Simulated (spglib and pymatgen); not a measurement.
# Ce₂C₃ in I-43d

```cif
data_C24Ce16
_chemical_formula_sum 'Ce16 C24'
_space_group_name_H-M_alt 'I-43d'
_space_group_IT_number 220
_space_group_name_Hall 'I -4bd 2c 3'
_cell_length_a 8.39833
_cell_length_b 8.39833
_cell_length_c 8.39833
_cell_angle_alpha 90.000
_cell_angle_beta 90.000
_cell_angle_gamma 90.000
loop_
_atom_site_label
_atom_site_type_symbol
_atom_site_symmetry_multiplicity
_atom_site_Wyckoff_symbol
_atom_site_fract_x
_atom_site_fract_y
_atom_site_fract_z
_atom_site_occupancy
Ce1 Ce 16 c 0.20140 0.20140 0.20140 1
C1 C 24 d 0.04342 0.50000 0.25000 1
```

Problem. Do the factor-group analysis of the Γ-point phonons.

Solution. Point group -43m, 20 atoms in the primitive cell, 60 modes. Γ = 2A1 + 2A2 + 4E + 8T1 + 8T2. Acoustic: T2. IR active: 7T2. Raman active: 2A1 + 4E + 7T2. Silent: 2A2 + 8T1. (Labels as in phonopy's character tables, standard setting.)

Coordinates from mp-20181 of the Materials Project (computed, not measured). (spglib and pymatgen; tolerance 0.01 Å.)
